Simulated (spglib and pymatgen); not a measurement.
The cell below is in an arbitrary setting: basis, origin, orientation and order of atoms are not standard.

```xyz
20
Lattice="-5.4290 0.0000 7.6469 5.4290 0.0000 0.0000 5.4290 5.3125 7.6469" Properties=species:S:1:pos:R:3 pbc="T T T"
Cd     3.9214     1.5730     5.2819
Cd    -1.0794     1.6672     9.1053
Cd     1.2069     4.3234    12.9288
Cd     7.0640     4.2292     9.1053
O      3.9799     4.7620     9.0579
O     -0.1410     0.5346     6.7754
O      3.0727     2.6752     7.5094
O     -2.8555     0.0493     6.7754
O      0.2685     3.1909    10.5989
O     -0.2307     0.5649     3.6860
O      5.7872     3.2212     7.5094
O      2.4838     0.0190     3.6860
O     -1.1379     3.7907    12.8814
O      1.5766     2.1058     5.2345
O      1.2654     1.1344     9.0579
O      2.9830     2.7055    10.5989
Ti     4.1296     4.2823     7.2015
Ti     1.4151     1.6141     7.2015
Ti     1.4269     1.6261     3.3780
Ti     4.1414     4.2703    11.0249
```

Task: Determine the space group and list the independent atoms.

Result: Orthorhombic, point group mm2, Pearson symbol oP20; the primitive cell holds 20 atoms. Sites, in one of the equivalent choices of origin:

Space group Pna2₁ (No. 33); a = 5.429 Å, b = 5.312 Å, c = 7.647 Å, α = 90.00°, β = 90.00°, γ = 90.00°

```
atom  site  symmetry       x       y       z
----  ----  --------  ------  ------  ------
Ti      4a         1  0.0011  0.4989  0.5038
Cd      4a         1  0.0394  0.0089  0.2527
O       4a         1  0.2877  0.2957  0.4480
O       4a         1  0.3042  0.3014  0.0440
O       4a         1  0.0287  0.4086  0.7465
```

Structure: Materials Project mp-5052, relaxed with DFT. (spglib and pymatgen; tolerance 0.01 Å.)
